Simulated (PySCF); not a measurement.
Gas-phase reaction: 2 H2BNH2 + 2 H2 → B2H6 + 2 NH3

Energies from PySCF (xtb for GFN2), thermal terms from the rigid-rotor harmonic-oscillator model, ideal gas at 1 bar. † marks an energy on the PBE0/def2-TZVP geometry and frequencies; other levels use their own. MP2 freezes the core. 6-31G* has spherical d functions here. All species are closed-shell singlets. H2BNH2: computed as isolated molecules; such fragments, hydroxides, amides, oligomers or adducts are transient or little studied in the gas. MP2 isn't extrapolated to the basis-set limit; its ΔH°(298 K) is 152.1 kJ in def2-SVP and 117.8 kJ in def2-TZVPP. The harmonic model lacks anharmonicity and excited electronic states, which grow with temperature; levels with a mode under 35 cm⁻¹ are left out.

ΔH° and ΔS° at 298 K: GFN2-xTB 129 kJ, -101 J/K; HF/6-31G* 175 kJ, -101 J/K; MP2/def2-SVP† 152 kJ, -100 J/K; PBE0/def2-SVP† 125 kJ, -100 J/K; ωB97X-V/def2-TZVP† 118 kJ, -100 J/K.

Problem. With the heat capacities included, give log10 K (1 bar) at 600, 1000, 1200, 1800, 2000 K from GFN2-xTB, HF/6-31G*, MP2/def2-SVP†, PBE0/def2-SVP†, ωB97X-V/def2-TZVP†.

Solution. 
```csv
T (K),GFN2-xTB,HF/6-31G*,MP2/def2-SVP†,PBE0/def2-SVP†,ωB97X-V/def2-TZVP†
600,-16.8,-20.8,-18.7,-16.3,-15.7
1000,-12.6,-15.1,-13.8,-12.4,-12.0
1200,-11.6,-13.7,-12.6,-11.4,-11.1
1800,-9.9,-11.5,-10.6,-9.8,-9.6
2000,-9.6,-11.0,-10.2,-9.5,-9.3
```
